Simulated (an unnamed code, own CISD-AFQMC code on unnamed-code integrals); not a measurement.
HAlF, SMILES `[F][AlH-]` (lower singlet) (charge -1, multiplicity 1). This singlet lies 1.08 eV below the relaxed triplet at the level composite: frozen-core CCSD(T) with HF/aug-cc-pVQZ and the correlation energy extrapolated as X^-3 from aug-cc-pVTZ and aug-cc-pVQZ, plus CCSDT(Q) minus CCSD(T) in aug-cc-pVDZ // B3LYP-D3(BJ)/def2-TZVPD (unnamed code).

Cartesian coordinates (Å):
SMILES: [F][AlH-]
```xyz
3

F      1.3272    -0.3193     0.0000
Al    -0.0442     0.7557     0.0000
H     -1.2830    -0.4365     0.0000
```
Charge -1, spin multiplicity 1.

Frozen-core correlation energies in aug-cc-pVDZ at a geometry from B3LYP-D3(BJ)/def2-TZVPD, on an HF energy of -341.99988 Ha (<S^2> = 0.00, restricted and unstable towards unrestricted orbitals). Wave-function levels are from the unnamed code, the walk from an own CISD-AFQMC code on the unnamed code integrals (time step 0.005/Ha, trial state from CCSD amplitudes, largest double 0.11).

```json
[
 {"level": "MP2", "correlation energy (mHa)": "-285.3"},
 {"level": "CCSD", "correlation energy (mHa)": "-304.3"},
 {"level": "CCSD(T)", "correlation energy (mHa)": "-311.8"},
 {"level": "CCSDT(Q)", "correlation energy (mHa)": "-313.0"}
]
```

Problem. What correlation energy does phaseless AFQMC give, and where does it lie among these levels?

Solution. -312.5 ± 0.3 mHa (one standard error). AFQMC minus each level: MP2 -27.3 mHa, CCSD -8.2 mHa, CCSD(T) -0.8 mHa, CCSDT(Q) +0.4 mHa.
